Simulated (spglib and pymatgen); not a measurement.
Space group P-62m (No. 189); a = b = 6.072 Å, c = 2.815 Å, α = β = 90.00°, γ = 120.00°

```csv
atom,site,symmetry,x,y,z
Si,2c,-6..,0.3333,0.6667,0.0000
Ni,3f,m2m,0.0000,0.2451,0.0000
Ni,3g,m2m,0.3896,0.3896,0.5000
B,1b,-62m,0.0000,0.0000,0.5000
```

In a 2×2×2 supercell of the conventional cell, repeated periodically, the B atom at (0.0000, 0.0000, 0.5000) of the first cell is removed; no atom relaxes.

**Question.** What space group results, and how do the sites split?

**Answer.** Hexagonal, point group -6m2 (order 12, from 12), Pearson symbol hP71. (No energy is implied.) Sites in one of the equivalent settings:

Space group P-62m (No. 189); a = 12.1439 Å, b = 12.1439 Å, c = 5.6308 Å, α = 90.00°, β = 90.00°, γ = 120.00°

```json
[
 {"atom": "Si", "site": "12l", "symmetry": "1", "x": "0.1667", "y": "0.3333", "z": "0.2500"},
 {"atom": "Si", "site": "4h", "symmetry": "3..", "x": "0.3333", "y": "0.6667", "z": "0.2500"},
 {"atom": "Ni", "site": "6i", "symmetry": "..m", "x": "0.3775", "y": "0.3775", "z": "0.2500"},
 {"atom": "Ni", "site": "12l", "symmetry": "1", "x": "0.1225", "y": "0.5000", "z": "0.2500"},
 {"atom": "Ni", "site": "6i", "symmetry": "..m", "x": "0.8775", "y": "0.8775", "z": "0.2500"},
 {"atom": "Ni", "site": "3f", "symmetry": "m2m", "x": "0.1948", "y": "0.1948", "z": "0.0000"},
 {"atom": "Ni", "site": "3g", "symmetry": "m2m", "x": "0.1948", "y": "0.1948", "z": "0.5000"},
 {"atom": "Ni", "site": "6j", "symmetry": "m..", "x": "0.3052", "y": "0.5000", "z": "0.0000"},
 {"atom": "Ni", "site": "6k", "symmetry": "m..", "x": "0.3052", "y": "0.5000", "z": "0.5000"},
 {"atom": "Ni", "site": "3f", "symmetry": "m2m", "x": "0.0000", "y": "0.3052", "z": "0.0000"},
 {"atom": "Ni", "site": "3g", "symmetry": "m2m", "x": "0.6948", "y": "0.6948", "z": "0.5000"},
 {"atom": "B", "site": "1b", "symmetry": "-62m", "x": "0.0000", "y": "0.0000", "z": "0.5000"},
 {"atom": "B", "site": "3f", "symmetry": "m2m", "x": "0.0000", "y": "0.5000", "z": "0.0000"},
 {"atom": "B", "site": "3g", "symmetry": "m2m", "x": "0.5000", "y": "0.5000", "z": "0.5000"}
]
```

Structure: Materials Project mp-4720, relaxed with DFT. By spglib and pymatgen, symprec 0.01 Å.
